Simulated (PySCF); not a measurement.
Cartesian coordinates (Å):
SMILES: [AlH2]
```xyz
3

Al    -0.0006     0.5497     0.0000
H      1.3721    -0.2733     0.0000
H     -1.3715    -0.2763     0.0000
```
Charge 0, spin multiplicity 2.

Q: Predict the total energy, dipole moment and highest occupied spin orbital from PBE-D3(BJ)/def2-TZVP // r2SCAN-D4/def2-TZVP (PySCF).

A: 
```
Item                                Result
-----------------------------  -----------
total energy                   -6623.81 eV
dipole moment                       0.39 D
highest occupied spin orbital     -4.64 eV
```
